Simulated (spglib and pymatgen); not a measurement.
# Ge3(BiO3)4: one structure

Ge₃(BiO₃)₄: cubic, a = 10.5064 Å, b = 10.5064 Å, c = 10.5064 Å, α = 90.00°, β = 90.00°, γ = 90.00°.

Problem. Give the spacings of the planes (-1 3 0) and (-1 2 -1) and the angle between them.

Solution. d(-1 3 0) = 3.322 Å, d(-1 2 -1) = 4.289 Å, angle between normals 25.4°; both lie in the zone [-3 -1 1].

Problem. Compute d for (210) and (211) and their interplanar angle.

Solution. d(210) = 4.699 Å, d(211) = 4.289 Å, angle between normals 24.1°; both lie in the zone [1 -2 0].

Problem. Give the spacings of the planes (310) and (302) and the angle between them.

Solution. d(310) = 3.322 Å, d(302) = 2.914 Å, angle between normals 37.9°; both lie in the zone [2 -6 -3].

Structure: Materials Project mp-23560, relaxed with DFT. Worked out with spglib and pymatgen to 0.01 Å.
